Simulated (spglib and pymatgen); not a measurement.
## Hg in I4₁/amd

```cif
data_Hg4
_chemical_formula_sum 'Hg4'
_space_group_name_H-M_alt 'I41/amd :1'
_space_group_IT_number 141
_space_group_name_Hall 'I 4bw 2bw -1bw'
_cell_length_a 5.85951
_cell_length_b 5.85951
_cell_length_c 3.14511
_cell_angle_alpha 90.000
_cell_angle_beta 90.000
_cell_angle_gamma 90.000
loop_
_atom_site_label
_atom_site_type_symbol
_atom_site_symmetry_multiplicity
_atom_site_Wyckoff_symbol
_atom_site_fract_x
_atom_site_fract_y
_atom_site_fract_z
_atom_site_occupancy
Hg1 Hg 4 a 0.00000 0.00000 0.00000 1
```

Task: What layers does a cut along (110) meet, and what is the surface unit cell?

Result: Surface mesh 3.145 Å × 4.432 Å, angle 110.8°, area 13.03 Å². The stacking repeats (up to a lateral shift) every 4.143 Å. Layers (atoms within 0.1 Å grouped), per mesh:

| layer | height (Å) | atoms | gap to next (Å) |
|---|---|---|---|
| 1 | 0.00 | Hg | 2.07 |
| 2 | 2.07 | Hg | 2.07 |

Structure: Materials Project mp-1184591, relaxed with DFT. (spglib and pymatgen; tolerance 0.01 Å.)
